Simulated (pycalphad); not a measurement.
## Effect of Mg content in Cu-Mg

Source of the numbers: pycalphad with the COST 507 light-alloy database (1999); pressure 1 atm. These are 1990s assessments: newer ones move some temperatures and phases. Amounts are mole fractions of atoms. Kinetics are ignored, which matters at the lower temperatures.

| alloy | liquidus (°C) | first solid | solidus (°C) | phases at 227 °C |
|---|---|---|---|---|
| Cu-15.12Mg (at.%) | 841 | fcc | 725 | fcc 0.57, LAVES_C15 0.43 |
| Cu-30.25Mg (at.%) | ? | LAVES_C15 | 725 | ? |
| Cu-45.37Mg (at.%) | 738 | LAVES_C15 | 552 | LAVES_C15 0.64, CUMG2 0.36 |
| Cu-60.5Mg (at.%) | 556 | CUMG2 | 552 | CUMG2 0.81, LAVES_C15 0.19 |

Q: What belongs in the gaps?

A: 
- Cu-30.25Mg (at.%), liquidus (°C): 796
- Cu-30.25Mg (at.%), phases at 227 °C: LAVES_C15 0.91, fcc 0.09

Database names, with the compositions (at.%) that they take in these runs: LAVES_C15: Cu 64-69 Mg 31-36; CUMG2: Mg 67 Cu 33.
